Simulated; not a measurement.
# Rh(111) / 1 layer Cu(111) / Rh(111): resistance against film thickness, part 2 of 2

How does the resistance across the layers grow with the film in Rh(111) / 1 layer Cu(111) / Rh(111)?

unnamed code; plane-wave DFT, LDA, PAW files; ballistic transport by layer matching (Landauer), zero bias; PAW set soft_1 (the session's first sound run).

So far. Step 2 (With 1 layer): The lead's potential steps by 9.1 meV from period to period, small in itself. The program estimates the junction's conductance to 2.4 % from the k-mesh, 0.1 % from the leads' distance from neutral and 5.4 % from their steps. Step 3 (With 3 layers, k-mesh 16×16×1, film layers 3): The conductance of the junction is 8.9e14 S/m², 32 % under the 1.3e15 S/m² of the last finished run.

## Step 4: With 5 layers, k-mesh 16×16×1, film layers 5

The stack now holds 5 film layers; the k-mesh follows the cell, and the energies span -0.27 to 0.27 eV.

System of this step: Rh(111) / 5 layers Cu(111) / Rh(111). The cell holds 15 atoms: 10 Rh and 5 Cu. Cell: a = 2.689 Å, b = 2.689 Å, c = 31.386 Å, α = 90.0°, β = 90.0°, γ = 120.0°. It derives from Rh and Cu. Regions: lead, 10 atoms (10 Rh); films, 5 atoms (5 Cu). The structure is stacked along c, and the current runs across the ab planes.

Contents of input.yaml:

```yaml
crystal:
  lattice:
    - [2.6891977995, 0.0, 0.0]
    - [-1.3445988998, 2.3289136102, 0.0]
    - [0.0, 0.0, 31.3857465114]
  atoms:
    - { symbol: Rh, position: [0.0, 0.0, 0.0349795855] }
    - { symbol: Rh, position: [0.3333333333, 0.6666666667, 0.1049387566] }
    - { symbol: Rh, position: [0.6666666667, 0.3333333333, 0.1748979276] }
    - { symbol: Rh, position: [0.0, 0.0, 0.2448570987] }
    - { symbol: Cu, position: [0.3333333333, 0.6666666667, 0.3098775132] }
    - { symbol: Cu, position: [0.6666666667, 0.3333333333, 0.3699591711] }
    - { symbol: Cu, position: [0.0, 0.0, 0.4300408289] }
    - { symbol: Cu, position: [0.3333333333, 0.6666666667, 0.4901224868] }
    - { symbol: Cu, position: [0.6666666667, 0.3333333333, 0.5502041447] }
    - { symbol: Rh, position: [0.0, 0.0, 0.6152245592] }
    - { symbol: Rh, position: [0.3333333333, 0.6666666667, 0.6851837303] }
    - { symbol: Rh, position: [0.6666666667, 0.3333333333, 0.7551429013] }
    - { symbol: Rh, position: [0.0, 0.0, 0.8251020724] }
    - { symbol: Rh, position: [0.3333333333, 0.6666666667, 0.8950612434] }
    - { symbol: Rh, position: [0.6666666667, 0.3333333333, 0.9650204145] }
kpoints:
  mp_grid: { grid: [16, 16, 1] }
hamiltonian:
  xc: lda
  pseudopotentials: { kind: paw, paw: { folder: soft_1 }, xc_functional: pbe }
scf:
  occupations: { method: fermi_dirac, width: 0.1 }
output:
  transmission:
    leads: [[0, 1]]
    kmesh: [32, 32]
    e_range: [-0.27, 0.27]
    de: 0.036
  write_potential: true
  write_density: true
  volumetric_format: npy
```

On the command line:

```bash
$ dft run input.yaml --threads 4 --pin off --max-ram 8192MiB --backend cpu --events-out ev --progress --plain --runs-dir out
```

Numbers of over 12 decimals in the logs are rounded to 6 here.

The program printed:

```text
[...]
Crystal: 15 atoms, lattice volume = 196.566 Å³
Basis set: ecut = 420 eV, 3879 PW (Γ)
Bands: 159, of which v1, the nominal top of the filled ones, is band 133 counted from 1 (132 counted from 0)
Symmetry: 12 space group operations
[...]
k-points: 30 of 256
[...]
--- Transmission ---
  basis      : 55 plane waves across, 52 finite elements along
  points     : 102, standing for a mesh of 32 x 32
[...]
filled         : 9.8 meV under the level at which it is neutral
    channels       : 1.804688e0 a spin
[...]
slowest decay  : 0.0545 /Å at (0.4062, 0.1875)
  junction   : crystal 0 to crystal 0, -1.50 to 27.69 Å
    transmission   : 7.521703e-1 a spin
[...]
resistance     : 6.3747e-4 Ω µm² beyond half of each lead's own
[key lines of the parts left out:]
SCF converged after 15 iterations
Free energy (F): -95564.921725 eV
Fermi energy:    20.187401 eV
```

Elapsed: 1.7 min, on 4 threads of Arm Neoverse V1, shared host; peak memory 1.3 GiB.

This step gave:

```yaml
free_energy: -95564.9217 eV
energy_at_zero_smearing: -95564.6684 eV
fermi_energy: 20.19 eV
step_of_the_lead_s_potential: 0.4 meV
lead_conductance_per_cell: 1.797 G₀
conductance_of_the_junction: 9.20e14 S/m²
junction_conductance_per_cell: 0.7434 G₀
estimated_errors_of_the_junction_s_conductance: 0.1, 0.3, 4.6, 0.7, 0 % (energy step, band edges, k-mesh, leads' steps, distance from neutral)
area_resistance_that_the_stack_adds_contact_term_taken_off_spin_by_spin: 0.6375 fΩ m²
```

Per spin. The transmission, zone mean by energy, zero at the Fermi level:

```tsv
energy (eV)	transmission, zone mean
-0.270	0.676
-0.234	0.678
-0.198	0.681
-0.162	0.689
-0.126	0.718
-0.090	0.716
-0.054	0.741
-0.018	0.749
0.018	0.752
0.054	0.736
0.090	0.725
0.126	0.724
0.162	0.700
0.198	0.713
0.234	0.707
0.270	0.705
```

The conductance of the junction is 9.2e14 S/m², 3.2 % over the 8.9e14 S/m² of the last finished run, within the error estimates, leads' steps apart, of 2.7 and 4.6 %.

## Step 5: With 7 layers, k-mesh 16×16×1, film layers 7

The stack now holds 7 film layers; the k-mesh follows the cell, and the energies span -0.27 to 0.27 eV.

System of this step: Rh(111) / 7 layers Cu(111) / Rh(111). The cell holds 15 atoms: 8 Rh and 7 Cu. Cell: a = 2.689 Å, b = 2.689 Å, c = 30.766 Å, α = 90.0°, β = 90.0°, γ = 120.0°. It derives from Rh and Cu. Regions: lead, 8 atoms (8 Rh); films, 7 atoms (7 Cu). The structure is stacked along c, and the current runs across the ab planes.

input.yaml, the sections that differ from step 4:

```yaml
crystal:
  lattice:
    - [2.6891977995, 0.0, 0.0]
    - [-1.3445988998, 2.3289136102, 0.0]
    - [0.0, 0.0, 30.7657202635]
  atoms:
    - { symbol: Rh, position: [0.0, 0.0, 0.0356845344] }
    - { symbol: Rh, position: [0.3333333333, 0.6666666667, 0.1070536033] }
    - { symbol: Rh, position: [0.6666666667, 0.3333333333, 0.1784226722] }
    - { symbol: Rh, position: [0.0, 0.0, 0.2497917411] }
    - { symbol: Cu, position: [0.3333333333, 0.6666666667, 0.3161225219] }
    - { symbol: Cu, position: [0.6666666667, 0.3333333333, 0.3774150146] }
    - { symbol: Cu, position: [0.0, 0.0, 0.4387075073] }
    - { symbol: Cu, position: [0.3333333333, 0.6666666667, 0.5] }
    - { symbol: Cu, position: [0.6666666667, 0.3333333333, 0.5612924927] }
    - { symbol: Cu, position: [0.0, 0.0, 0.6225849854] }
    - { symbol: Cu, position: [0.3333333333, 0.6666666667, 0.6838774781] }
    - { symbol: Rh, position: [0.6666666667, 0.3333333333, 0.7502082589] }
    - { symbol: Rh, position: [0.0, 0.0, 0.8215773278] }
    - { symbol: Rh, position: [0.3333333333, 0.6666666667, 0.8929463967] }
    - { symbol: Rh, position: [0.6666666667, 0.3333333333, 0.9643154656] }
# kpoints, hamiltonian, scf, output: as in step 4
```

The program printed:

```text
[...]
Crystal: 15 atoms, lattice volume = 192.683 Å³
Basis set: ecut = 420 eV, 3829 PW (Γ)
Bands: 162, of which v1, the nominal top of the filled ones, is band 135 counted from 1 (134 counted from 0)
Symmetry: 12 space group operations
[...]
k-points: 30 of 256
[...]
--- Transmission ---
  basis      : 55 plane waves across, 53 finite elements along
  points     : 102, standing for a mesh of 32 x 32
[...]
filled         : 12.0 meV under the level at which it is neutral
    channels       : 1.804688e0 a spin
[...]
slowest decay  : 0.0616 /Å at (0.4062, 0.1875)
  junction   : crystal 0 to crystal 0, 0.70 to 29.27 Å
    transmission   : 7.189007e-1 a spin
[...]
resistance     : 6.8043e-4 Ω µm² beyond half of each lead's own
[key lines of the parts left out:]
SCF converged after 15 iterations
Free energy (F): -96118.773200 eV
Fermi energy:    19.395038 eV
```

The job ended after 1.9 min (4 threads; peak memory 1.3 GiB; 5.2 min of CPU time).

This step gave:

```yaml
free_energy: -96118.7732 eV
energy_at_zero_smearing: -96118.5555 eV
fermi_energy: 19.40 eV
step_of_the_lead_s_potential: 8.1 meV
lead_conductance_per_cell: 1.796 G₀
conductance_of_the_junction: 8.84e14 S/m²
junction_conductance_per_cell: 0.7150 G₀
estimated_errors_of_the_junction_s_conductance: 0.6, 0.4, 2.9, 2.9, 0.2 % (energy step, band edges, k-mesh, leads' steps, distance from neutral)
area_resistance_that_the_stack_adds_contact_term_taken_off_spin_by_spin: 0.6804 fΩ m²
```

Per spin. The transmission, zone mean by energy, zero at the Fermi level:

```tsv
energy (eV)	transmission, zone mean
-0.270	0.702
-0.234	0.698
-0.198	0.694
-0.162	0.695
-0.126	0.678
-0.090	0.695
-0.054	0.708
-0.018	0.716
0.018	0.719
0.054	0.721
0.090	0.730
0.126	0.718
0.162	0.737
0.198	0.778
0.234	0.754
0.270	0.739
```

The conductance of the junction is 8.8e14 S/m², 3.8 % under the 9.2e14 S/m² of the last finished run, within the error estimates, leads' steps apart, of 4.6 and 2.9 %.

## Step 6: With 9 layers, k-mesh 16×16×1, film layers 9

The stack now holds 9 film layers; the k-mesh follows the cell, and the energies span -0.27 to 0.27 eV.

System of this step: Rh(111) / 9 layers Cu(111) / Rh(111). The cell holds 18 atoms: 9 Rh and 9 Cu. Cell: a = 2.689 Å, b = 2.689 Å, c = 36.733 Å, α = 90.0°, β = 90.0°, γ = 120.0°. It derives from Rh and Cu. Regions: lead, 9 atoms (9 Rh); films, 9 atoms (9 Cu). The structure is stacked along c, and the current runs across the ab planes.

input.yaml, the sections that differ from step 5:

```yaml
crystal:
  lattice:
    - [2.6891977995, 0.0, 0.0]
    - [-1.3445988998, 2.3289136102, 0.0]
    - [0.0, 0.0, 36.7328564418]
  atoms:
    - { symbol: Rh, position: [0.0, 0.0, 0.0298876949] }
    - { symbol: Rh, position: [0.3333333333, 0.6666666667, 0.0896630846] }
    - { symbol: Rh, position: [0.6666666667, 0.3333333333, 0.1494384743] }
    - { symbol: Rh, position: [0.0, 0.0, 0.209213864] }
    - { symbol: Cu, position: [0.3333333333, 0.6666666667, 0.2647694195] }
    - { symbol: Cu, position: [0.6666666667, 0.3333333333, 0.3161051409] }
    - { symbol: Cu, position: [0.0, 0.0, 0.3674408623] }
    - { symbol: Cu, position: [0.3333333333, 0.6666666667, 0.4187765837] }
    - { symbol: Cu, position: [0.6666666667, 0.3333333333, 0.4701123051] }
    - { symbol: Cu, position: [0.0, 0.0, 0.5214480266] }
    - { symbol: Cu, position: [0.3333333333, 0.6666666667, 0.572783748] }
    - { symbol: Cu, position: [0.6666666667, 0.3333333333, 0.6241194694] }
    - { symbol: Cu, position: [0.0, 0.0, 0.6754551908] }
    - { symbol: Rh, position: [0.3333333333, 0.6666666667, 0.7310107463] }
    - { symbol: Rh, position: [0.6666666667, 0.3333333333, 0.790786136] }
    - { symbol: Rh, position: [0.0, 0.0, 0.8505615257] }
    - { symbol: Rh, position: [0.3333333333, 0.6666666667, 0.9103369154] }
    - { symbol: Rh, position: [0.6666666667, 0.3333333333, 0.9701123051] }
# kpoints, hamiltonian, scf, output: as in step 5
```

The program printed:

```text
[...]
Crystal: 18 atoms, lattice volume = 230.055 Å³
Basis set: ecut = 420 eV, 4581 PW (Γ)
Bands: 195, of which v1, the nominal top of the filled ones, is band 162 counted from 1 (161 counted from 0)
Symmetry: 12 space group operations
[...]
k-points: 30 of 256
[...]
--- Transmission ---
  basis      : 55 plane waves across, 63 finite elements along
  points     : 102, standing for a mesh of 32 x 32
[...]
filled         : 11.5 meV under the level at which it is neutral
    channels       : 1.804688e0 a spin
[...]
slowest decay  : 0.0591 /Å at (0.4062, 0.1875)
  junction   : crystal 0 to crystal 0, -0.70 to 33.84 Å
    transmission   : 7.348480e-1 a spin
[...]
resistance     : 6.4884e-4 Ω µm² beyond half of each lead's own
[key lines of the parts left out:]
SCF converged after 16 iterations
Free energy (F): -115508.701444 eV
Fermi energy:    19.197665 eV
```

Wall time 1.7 min (4 threads); peak memory 1.7 GiB; 6.2 min of CPU time.

Numbers from this step:

```
free energy                                                                : -115508.7014 eV
energy at zero smearing                                                    : -115508.4473 eV
Fermi energy                                                               : 19.20 eV
step of the lead's potential                                               : 3 meV
conductance of the junction                                                : 9.10e14 S/m²
junction conductance per cell                                              : 0.7356 G₀
estimated errors of the junction's conductance                             : 0.3, 0, 2.5, 1.4, 0.1 % (energy step, band edges, k-mesh, leads' steps, distance from neutral)
area resistance that the stack adds (contact term taken off, spin by spin) : 0.6488 fΩ m²
```

Per spin. Transmission, zone mean against energy, zero at the Fermi level:

```tsv
energy (eV)	transmission, zone mean
-0.270	0.682
-0.234	0.677
-0.198	0.684
-0.162	0.680
-0.126	0.712
-0.090	0.746
-0.054	0.734
-0.018	0.746
0.018	0.735
0.054	0.729
0.090	0.716
0.126	0.699
0.162	0.686
0.198	0.695
0.234	0.705
0.270	0.714
```

The conductance of the junction is 9.1e14 S/m², 2.9 % over the 8.8e14 S/m² of the last finished run, within the error estimates, leads' steps apart, of 2.9 and 2.5 %.

## Step 7: Cost and result by level

Times are for 4 threads of Arm Neoverse V1, shared host. The series side by side:

```tsv
no.	film layers	area resistance that the stack adds (contact term taken off, spin by spin) (fΩ m²)	conductance of the junction (S/m²)	time	memory (GiB)
1	1	0.3147	1.31e15	2 min	0.81
2	3	0.6717	8.92e14	62 s	0.91
3	5	0.6375	9.20e14	1.7 min	1.3
4	7	0.6804	8.84e14	1.9 min	1.3
5	9	0.6488	9.10e14	1.7 min	1.7
```

## Step 8: With 3 layers

A repeat with a changed input, to see how far the result depends on it.

This step: plane-wave DFT, LDA, PAW files; ballistic transport by layer matching (Landauer), zero bias; changed: output.transmission.e_range = [-5, 2], output.transmission.de = 0.035; PAW set soft_1.

System of this step: Rh(111) / 3 layers Cu(111) / Rh(111). The cell holds 12 atoms: 9 Rh and 3 Cu. Cell: a = 2.689 Å, b = 2.689 Å, c = 25.419 Å, α = 90.0°, β = 90.0°, γ = 120.0°. It derives from Rh and Cu. Regions: lead, 9 atoms (9 Rh); films, 3 atoms (3 Cu). The structure is stacked along c, and the current runs across the ab planes.

Contents of input.yaml:

```yaml
crystal:
  lattice:
    - [2.6891977995, 0.0, 0.0]
    - [-1.3445988998, 2.3289136102, 0.0]
    - [0.0, 0.0, 25.4186103331]
  atoms:
    - { symbol: Rh, position: [0.0, 0.0, 0.0431912048] }
    - { symbol: Rh, position: [0.3333333333, 0.6666666667, 0.1295736144] }
    - { symbol: Rh, position: [0.6666666667, 0.3333333333, 0.215956024] }
    - { symbol: Rh, position: [0.0, 0.0, 0.3023384335] }
    - { symbol: Cu, position: [0.3333333333, 0.6666666667, 0.3826226906] }
    - { symbol: Cu, position: [0.6666666667, 0.3333333333, 0.4568087952] }
    - { symbol: Cu, position: [0.0, 0.0, 0.5309948998] }
    - { symbol: Rh, position: [0.3333333333, 0.6666666667, 0.6112791569] }
    - { symbol: Rh, position: [0.6666666667, 0.3333333333, 0.6976615665] }
    - { symbol: Rh, position: [0.0, 0.0, 0.784043976] }
    - { symbol: Rh, position: [0.3333333333, 0.6666666667, 0.8704263856] }
    - { symbol: Rh, position: [0.6666666667, 0.3333333333, 0.9568087952] }
kpoints:
  mp_grid: { grid: [16, 16, 1] }
hamiltonian:
  xc: lda
  pseudopotentials: { kind: paw, paw: { folder: soft_1 }, xc_functional: pbe }
scf:
  occupations: { method: fermi_dirac, width: 0.1 }
output:
  transmission: { leads: [[0, 1]], kmesh: [32, 32], e_range: [-5, 2], de: 0.035 }
  write_potential: true
  write_density: true
  volumetric_format: npy
```

The program printed:

```text
[...]
Crystal: 12 atoms, lattice volume = 159.194 Å³
Basis set: ecut = 420 eV, 3175 PW (Γ)
Bands: 126, of which v1, the nominal top of the filled ones, is band 105 counted from 1 (104 counted from 0)
Symmetry: 12 space group operations
[...]
k-points: 30 of 256
[...]
SCF iter   1: F=—  HF=-76185.906701 eV  |F-HF|=—  |Δ(HF+E_count)|=         —  Δρ=1.53e-1  dr2=1.34e2  ethr=3.10e-3  ⟨swp⟩=4.8  Hψ=11303  notcnv=0  defer=54
[...]
SCF iter  13: F=-76174.969994 eV  HF=-76174.969995 eV  |F-HF|=4.31e-8  |Δ(HF+E_count)|=   1.56e-8  Δρ=3.13e-6  dr2=3.08e-8  ethr=4.76e-11  ⟨swp⟩=8.0  Hψ=10675  notcnv=0
SCF 1 converged in 13 iterations: F = -76174.969994 eV  dr2 = 3.08e-8
[...]
transmission: 472 of 4692 steps passed
transmission: 940 of 4692 steps passed
[...]
transmission: 4692 of 4692 steps passed
SCF converged after 13 iterations
Free energy (F): -76174.969994 eV
[...]
Internal energy: -76174.518096 eV  (E = F + TS)
E sigma→0 (E₀):  -76174.744045 eV
Entropy (-TS):   -0.451898 eV (-37.658 meV/atom)
Fermi energy:    20.646107 eV
[...]
--- Band table (eV; the first three rows and the last of 30) ---
  k-point 0: bands = [... 101 lower, 19.6093, 19.6093, 19.6600, 19.6600, 19.7548, 19.7548, 20.0142, 20.0142, ... 17 higher]
  k-point 1: bands = [... 101 lower, 19.5188, 19.5623, 19.5654, 19.6790, 19.7176, 19.7418, 19.8139, 19.9165, ... 17 higher]
  k-point 2: bands = [... 101 lower, 19.1596, 19.1882, 19.4316, 19.4445, 19.6189, 19.6862, 19.8576, 19.8819, ... 17 higher]
  k-point 29: bands = [... 101 lower, 20.6655, 20.8111, 20.8359, 20.9487, 20.9987, 21.0041, 21.1577, 22.6933, ... 17 higher]
--- Transmission ---
  basis      : 55 plane waves across, 46 finite elements along
  points     : 102, standing for a mesh of 32 x 32
[...]
filled         : 11.3 meV under the level at which it is neutral
    channels       : 1.816406e0 a spin
[...]
slowest decay  : 0.0677 /Å at (0.4062, 0.1562)
  junction   : crystal 0 to crystal 0, -0.70 to 22.52 Å
    transmission   : 7.267580e-1 a spin
[...]
resistance     : 6.7132e-4 Ω µm² beyond half of each lead's own
```

Wall time 5.5 min (4 threads); peak memory 0.91 GiB.

Numbers from this step:

- free energy: -76174.9700 eV
- energy at zero smearing: -76174.7440 eV
- Fermi energy: 20.65 eV
- step of the lead's potential: 2.4 meV
- conductance of the junction: 8.92e14 S/m²
- junction conductance per cell: 0.7209 G₀
- estimated errors of the junction's conductance: 0.3, 0.1, 2.7, 5.2, 0.2 % (energy step, band edges, k-mesh, leads' steps, distance from neutral)
- area resistance that the stack adds (contact term taken off, spin by spin): 0.6713 fΩ m²

Per spin. Transmission, zone mean against energy, zero at the Fermi level:

energy (eV), transmission, zone mean and a bar from the least value:
```
   -5.000       0.48 
   -4.790       0.55 ###
   -4.615       0.51 #
   -4.405       0.51 #
   -4.195       0.54 ##
   -4.160       0.57 ###
   -3.985       0.49 #
   -3.810       0.48 
   -3.600       0.73 #########
   -3.390       0.91 ################
   -3.215       1.04 #####################
   -3.005       1.13 ########################
   -2.795       1.30 ##############################
   -2.585       1.07 ######################
   -2.410       0.93 ################
   -2.200       1.05 #####################
   -2.165       1.07 ######################
   -1.990       1.00 ###################
   -1.815       0.77 ###########
   -1.675       0.98 ##################
   -1.605       0.75 ##########
   -1.395       0.59 ####
   -1.185       0.56 ###
   -1.010       0.62 #####
   -0.800       0.65 ######
   -0.590       0.69 ########
   -0.415       0.67 #######
   -0.205       0.70 ########
    0.005       0.73 #########
    0.040       0.73 #########
    0.215       0.72 #########
    0.390       0.70 ########
    0.600       0.60 #####
    0.810       0.49 #
    0.985       0.48 
    1.195       0.50 #
    1.405       0.53 ##
    1.615       0.54 ##
    1.790       0.56 ###
    2.000       0.58 ####
```

The conductance of the junction is unchanged within 0.05 %.

## Step 9: Results

| Item | Value |
| --- | --- |
| area resistance, 1 layer | 0.315 fΩ m² |
| area resistance, 3 layers | 0.672 fΩ m² |
| area resistance, 5 layers | 0.637 fΩ m² |
| area resistance, 7 layers | 0.680 fΩ m² |
| area resistance, 9 layers | 0.649 fΩ m² |

What this shows: The stack adds 0.31 fΩ m² with 1 layer and 0.65 fΩ m² with 9. From 3 layers on no step exceeds the two runs' error estimates together, as expected where only the two interfaces scatter; half the mean, 0.33 fΩ m², is a rough coherent figure for one interface. Atoms sit on ideal sites and aren't relaxed. Cu(111) is stretched by 5.2 % in plane to fit Rh(111).

[Logs are printed without paths, hosts, clocks, repeated set-up lines and the standing remarks that a program may print on its own settings, such as how far it seeks lower states.]

[Hosts, paths, dates, database ids (printed as entryN), source tags and the programs' standing remarks are cut or masked in the printed files.]
